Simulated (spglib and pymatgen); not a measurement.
Space group I422 (No. 97); a = b = 5.427 Å, c = 10.317 Å, α = β = γ = 90.00°

| atom | site | symmetry | x | y | z |
|---|---|---|---|---|---|
| Na | 2b | 422 | 0.0000 | 0.0000 | 0.5000 |
| Er | 2a | 422 | 0.0000 | 0.0000 | 0.0000 |
| Cu | 4d | 2.22 | 0.0000 | 0.5000 | 0.2500 |
| F | 16k | 1 | 0.1673 | 0.3079 | 0.1207 |

All F atoms are moved by 0.15 Å along [111], the rest is kept.

Q: Which space group has the crystal after this change?

A: Triclinic, point group 1 (order 1, from 8), Pearson symbol aP12. Sites in one of the equivalent settings:

Space group P1 (No. 1); a = b = 5.427 Å, c = 6.429 Å, α = β = 114.97°, γ = 90.00°

```json
[
 {"atom": "Na", "site": "1a", "symmetry": "1", "x": "0.5000", "y": "0.5000", "z": "0.0000"},
 {"atom": "Er", "site": "1a", "symmetry": "1", "x": "0.0000", "y": "0.0000", "z": "0.0000"},
 {"atom": "Cu", "site": "1a", "symmetry": "1", "x": "0.2500", "y": "0.7500", "z": "0.5000"},
 {"atom": "Cu", "site": "1a", "symmetry": "1", "x": "0.7500", "y": "0.2500", "z": "0.5000"},
 {"atom": "F", "site": "1a", "symmetry": "1", "x": "0.9534", "y": "0.8129", "z": "0.2648"},
 {"atom": "F", "site": "1a", "symmetry": "1", "x": "0.4286", "y": "0.9534", "z": "0.2648"},
 {"atom": "F", "site": "1a", "symmetry": "1", "x": "0.2880", "y": "0.4286", "z": "0.2648"},
 {"atom": "F", "site": "1a", "symmetry": "1", "x": "0.8129", "y": "0.2880", "z": "0.2648"},
 {"atom": "F", "site": "1a", "symmetry": "1", "x": "0.7120", "y": "0.1871", "z": "0.7819"},
 {"atom": "F", "site": "1a", "symmetry": "1", "x": "0.1871", "y": "0.0466", "z": "0.7819"},
 {"atom": "F", "site": "1a", "symmetry": "1", "x": "0.0466", "y": "0.5714", "z": "0.7819"},
 {"atom": "F", "site": "1a", "symmetry": "1", "x": "0.5714", "y": "0.7120", "z": "0.7819"}
]
```

The structure is the DFT-relaxed one (GGA, GGA+U or r2SCAN) of Materials Project entry mp-1210068. By spglib and pymatgen, symprec 0.01 Å.
